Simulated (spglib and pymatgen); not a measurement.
## Rb₂LiMoF₆ in Fm-3m

Space group Fm-3m (No. 225); a = 8.5015 Å, b = 8.5015 Å, c = 8.5015 Å, α = 90.00°, β = 90.00°, γ = 90.00°

```csv
atom,site,symmetry,x,y,z
Rb,8c,-43m,0.2500,0.2500,0.2500
Li,4b,m-3m,0.5000,0.5000,0.5000
Mo,4a,m-3m,0.0000,0.0000,0.0000
F,24e,4m.m,0.0000,0.0000,0.2456
```

Describe the stacking of atomic layers parallel to (001) and the surface mesh of an ideal cut.

Surface mesh 6.011 Å × 6.011 Å, angle 90.0°, area 36.14 Å². The stacking repeats (up to a lateral shift) every 4.251 Å. Layers (atoms within 0.1 Å grouped), per mesh:

```csv
layer,height (Å),atoms,gap to next (Å)
1,0.04,F2 Rb2,2.13
2,2.16,F4 Li Mo,2.13
```

Structure: Materials Project mp-1110654, relaxed with DFT. By spglib and pymatgen, symprec 0.01 Å.
